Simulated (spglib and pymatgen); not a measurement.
Space group P6₃/mmc (No. 194); a = b = 4.075 Å, c = 14.225 Å, α = β = 90.00°, γ = 120.00°

```csv
atom,site,symmetry,x,y,z
Dy,4f,3m.,0.3333,0.6667,0.1175
Ni,2b,-6m2,0.0000,0.0000,0.2500
As,2a,-3m.,0.0000,0.0000,0.0000
As,2d,-6m2,0.6667,0.3333,0.2500
```

Q: Compute the powder pattern for Cu Kα radiation (λ = 1.54184 Å).

A: Simulated powder pattern, Cu Kα, λ = 1.54184 Å (kinematic, ideal powder, no thermal factors, no anomalous dispersion; the 30 strongest lines at most, above 1 %, up to 2θ = 90°):

```
2θ (°)  d (Å)  I/Imax (%)          hkl
------  -----  ----------  -----------
12.44   7.112         2.5       (0002)
25.04   3.556         3.1       (0004)
25.24   3.529         3.2   (1 0 -1 0)
26.02   3.425          28   (1 0 -1 1)
28.23   3.161         2.0   (1 0 -1 2)
31.61   2.831         100   (1 0 -1 3)
35.85   2.505          58   (1 0 -1 4)
37.95   2.371         2.9       (0006)
40.74   2.215          27   (1 0 -1 5)
44.47   2.037          68   (1 1 -2 0)
46.13   1.968         3.9   (1 0 -1 6)
51.39   1.778          14       (0008)
51.71   1.768         3.1   (1 1 -2 4)
51.92   1.761          10   (1 0 -1 7)
52.24   1.751         4.4   (2 0 -2 1)
55.58   1.654          20   (2 0 -2 3)
58.39   1.581          14   (2 0 -2 4)
59.86   1.545         4.5   (1 1 -2 6)
61.88   1.499         7.9   (2 0 -2 5)
70.26   1.340          31   (1 1 -2 8)
70.71   1.332         4.0   (2 0 -2 7)
70.98   1.328         3.5   (2 1 -3 1)
73.80   1.284          17   (2 1 -3 3)
76.24   1.249          13   (2 1 -3 4)
78.83   1.214         9.8  (1 0 -1 11)
79.34   1.208         7.7   (2 1 -3 5)
81.90   1.176          11   (3 0 -3 0)
83.09   1.162         1.5   (2 1 -3 6)
86.64   1.124         3.8  (1 0 -1 12)
87.48   1.115         4.8   (2 1 -3 7)
```

The structure is the DFT-relaxed one (GGA, GGA+U or r2SCAN) of Materials Project entry mp-1078556. Analysis: spglib and pymatgen, 0.01 Å.
